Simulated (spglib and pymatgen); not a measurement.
## ZrTi(NiH3)2 in Amm2

Space group Amm2 (No. 38); a = 4.276 Å, b = 3.442 Å, c = 10.310 Å, α = 90.00°, β = 90.00°, γ = 90.00°

| atom | site | symmetry | x | y | z |
|---|---|---|---|---|---|
| Zr | 2a | mm2 | 0.0000 | 0.0000 | 0.8581 |
| Ti | 2b | mm2 | 0.5000 | 0.5000 | 0.6413 |
| Ni | 2b | mm2 | 0.5000 | 0.5000 | 0.9343 |
| Ni | 2a | mm2 | 0.0000 | 0.0000 | 0.5729 |
| H | 4c | .m. | 0.2572 | 0.0000 | 0.3065 |
| H | 4c | .m. | 0.2738 | 0.0000 | 0.6838 |
| H | 2b | mm2 | 0.5000 | 0.5000 | 0.4399 |
| H | 2a | mm2 | 0.0000 | 0.0000 | 0.0730 |

How many optical modes are there at Γ, of which symmetry, and which show in IR and Raman spectra?

Point group mm2, 10 atoms in the primitive cell, 30 modes. Γ = 10A1 + 2A2 + 10B1 + 8B2. Acoustic: A1 + B1 + B2. IR active: 9A1 + 9B1 + 7B2. Raman active: 9A1 + 2A2 + 9B1 + 7B2. Silent: none. (Labels as in phonopy's character tables, standard setting.)

Which tensor components does the point group allow?


| Item | Value |
|---|---|
| Point group | mm2 |
| Centre of inversion | no |
| Chiral (Sohncke) group | no |
| Spontaneous polarisation | allowed, components z |
| Dielectric tensor | 3 independent; non-zero ε11, ε22, ε33 |
| Piezoelectric tensor | 5 independent; non-zero d15, d24, d31, d32, d33 |
| Elastic tensor | 9 independent; non-zero C11, C12, C13, C22, C23, C33, C44, C55, C66 |

(Cartesian frame: a along x, b in the xy plane; Voigt indices.)

The structure is the DFT-relaxed one (GGA, GGA+U or r2SCAN) of Materials Project entry mp-1215245. Analysis: spglib and pymatgen, 0.01 Å.
